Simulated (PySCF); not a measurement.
Gas-phase reaction: 3 CH3CHF2 = 2 CHF2 + C4H10 (n-butane) + F2

Method: PySCF energies (xtb for GFN2) plus ideal-gas RRHO corrections (1 bar). † marks an energy on the PBE0/def2-TZVP geometry and frequencies; other levels use their own. 6-31G* has spherical d functions here. Open shells (unrestricted): CHF2 (multiplicity 2); the rest are closed-shell singlets. GFN2 has no spin-polarisation term. CHF2: computed as isolated molecules; such fragments, hydroxides, amides, oligomers or adducts are transient or little studied in the gas.

HF/6-31G* gives ΔH°(298 K) = 855 kJ.

What do PBE0/def2-SVP†, HF/def2-TZVP†, GFN2-xTB give?

PBE0/def2-SVP†: 895 kJ; HF/def2-TZVP†: 851 kJ; GFN2-xTB: 878 kJ. For scale, ΔH°(298 K) is 855 kJ at this level, 906 kJ at ωB97M-V/def2-TZVP†, and runs from 832 to 946 kJ over the 18 levels computed († marks an energy on the PBE0/def2-TZVP geometry).
